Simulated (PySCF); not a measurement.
Gas-phase reaction: (H2SiO)3 + 4 FO + H2O ⇌ 2 SiF2(OH)2 + Si(OH)4

Energies from PySCF, thermal terms from the rigid-rotor harmonic-oscillator model, ideal gas at 1 bar. † marks an energy on the PBE0/def2-TZVP geometry and frequencies; other levels use their own. MP2 freezes the core. 6-31G* has spherical d functions here. Open shells (unrestricted): FO (multiplicity 2, electronic degeneracy 4); the rest are closed-shell singlets. Spin-orbit splitting is ignored; it lowers the true energy and changes the entropy of FO. B3LYP is the form with VWN-RPA correlation. No R ln 2 is added for the mirror-image form of SiF2(OH)2. (H2SiO)3, SiF2(OH)2: computed as isolated molecules; such fragments, hydroxides, amides, oligomers or adducts are transient or little studied in the gas. MP2 isn't extrapolated to the basis-set limit; its ΔH°(298 K) is -3263.5 kJ in def2-SVP and -3479.7 kJ in def2-TZVPP. The harmonic model lacks anharmonicity and excited electronic states, which grow with temperature; levels with a mode under 35 cm⁻¹ are left out. Internal rotation in SiF2(OH)2, Si(OH)4 is treated as a harmonic vibration of one conformer, which makes the entropy rough. Soft modes under 120 cm⁻¹ make the harmonic entropy rough for (H2SiO)3.

ΔH° and ΔS° at 298 K: B3LYP/6-31G* -2939 kJ, -434 J/K; MP2/def2-TZVPP† -3480 kJ, -428 J/K; PBE/def2-SVP -2927 kJ, -428 J/K; PBE0/def2-TZVP -3144 kJ, -428 J/K.

Task: With the heat capacities included, give log10 K (1 bar) at 500, 1000, 1200, 1400, 1800 K from B3LYP/6-31G*, MP2/def2-TZVPP†, PBE/def2-SVP, PBE0/def2-TZVP.

Result: 
```tsv
T (K)	B3LYP/6-31G*	MP2/def2-TZVPP†	PBE/def2-SVP	PBE0/def2-TZVP
500	284.6	341.3	283.6	306.3
1000	131.7	160.2	131.4	142.7
1200	106.3	130.1	106.1	115.5
1400	88.1	108.6	88.0	96.1
1800	64.0	80.0	64.0	70.3
```
